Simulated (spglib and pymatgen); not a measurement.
Space group P321 (No. 150); a = 5.121 Å, b = 5.121 Å, c = 8.892 Å, α = 90.00°, β = 90.00°, γ = 120.00°

```csv
atom,site,symmetry,x,y,z
Cs,1b,32.,0.0000,0.0000,0.5000
Cr,1a,32.,0.0000,0.0000,0.0000
S,2d,3..,0.6667,0.3333,0.1939
O,2d,3..,0.6667,0.3333,0.3583
O,6g,1,0.3527,0.2188,0.1394
```

Task: Compute the powder pattern for Ag Kα radiation (λ = 0.560885 Å).

Result: Simulated powder pattern, Ag Kα, λ = 0.560885 Å (kinematic, ideal powder, no thermal factors, no anomalous dispersion; the 30 strongest lines at most, above 1 %, up to 2θ = 30°):

```csv
2θ (°),I/Imax (%),hkl
7.23,8.7,(0002)
7.25,48,(1 0 -1 0)
8.10,62,(0 1 -1 1)+(1 0 -1 1)
10.25,100,(1 0 -1 2)+(0 1 -1 2)
10.86,12,(0003)
12.58,40,(1 1 -2 0)
13.07,5.5,(0 1 -1 3)+(1 0 -1 3)
13.09,11,(1 1 -2 1)
14.52,15,(1 1 -2 2)
14.98,8.8,(2 0 -2 1)+(0 2 -2 1)
16.22,23,(0 1 -1 4)+(1 0 -1 4)
16.25,32,(2 0 -2 2)+(0 2 -2 2)
19.23,15,(1 1 -2 4)
19.26,9.8,(2 1 -3 0)
19.56,6.2,(1 0 -1 5)+(0 1 -1 5)
19.60,8.2,(1 2 -3 1)+(2 1 -3 1)
20.58,16,(2 0 -2 4)+(0 2 -2 4)
20.60,27,(2 1 -3 2)+(1 2 -3 2)
21.87,8.8,(3 0 -3 0)
23.02,6.3,(1 0 -1 6)+(0 1 -1 6)
24.19,12,(1 2 -3 4)+(2 1 -3 4)
25.26,7.8,(1 1 -2 6)
25.31,8.5,(2 2 -4 0)
26.31,4.8,(0 2 -2 6)+(2 0 -2 6)
26.34,4.7,(3 0 -3 4)+(0 3 -3 4)
26.36,5.3,(3 1 -4 0)+(2 2 -4 2)
26.58,5.0,(2 1 -3 5)+(1 2 -3 5)
26.61,4.3,(3 1 -4 1)+(1 3 -4 1)
27.37,12,(1 3 -4 2)+(3 1 -4 2)
29.26,6.5,(2 1 -3 6)+(1 2 -3 6)
```

The structure is the DFT-relaxed one (GGA, GGA+U or r2SCAN) of Materials Project entry mp-1213684. (spglib and pymatgen; tolerance 0.01 Å.)
